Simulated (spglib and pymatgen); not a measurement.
Simulated powder pattern, Cu Kα1, λ = 1.54056 Å (kinematic, ideal powder, no thermal factors, no anomalous dispersion; the 14 strongest lines at most, above 1 %, up to 2θ = 90°):

```tsv
2θ (°)	I/Imax (%)
28.05	100
37.69	12
37.83	56
42.47	69
43.44	41
54.47	36
57.19	69
57.98	24
62.27	11
65.14	20
67.31	31
72.37	13
77.56	8.6
86.62	7.2
```

**Question.** Which structure gives this pattern?
A. CdH2O2, P-3m1 (No. 164), a = b = 3.5155 Å, c = 4.6430 Å, α = β = 90.00°, γ = 120.00°
B. AlPO4, I-4 (No. 82), a = b = 5.0207 Å, c = 7.3782 Å, α = β = γ = 90.00°
C. AlHO2, Pmn2₁ (No. 31), a = 2.8615 Å, b = 4.2635 Å, c = 4.7700 Å, α = β = γ = 90.00°
D. AlClO, Pmmn, origin choice 1 (No. 59), a = 3.1414 Å, b = 3.6190 Å, c = 7.9260 Å, α = β = γ = 90.00°

**Answer.** C, AlHO2, Pmn2₁ (No. 31), a = 2.8615 Å, b = 4.2635 Å, c = 4.7700 Å, α = β = γ = 90.00°

Other candidates: AlPO4, DFT-relaxed, Materials Project mp-7848; CdH2O2, DFT-relaxed, Materials Project mp-625548; AlClO, DFT-relaxed, Materials Project mp-27863.

Coordinates from mp-23807 of the Materials Project (computed, not measured). Analysis: spglib and pymatgen, 0.01 Å.
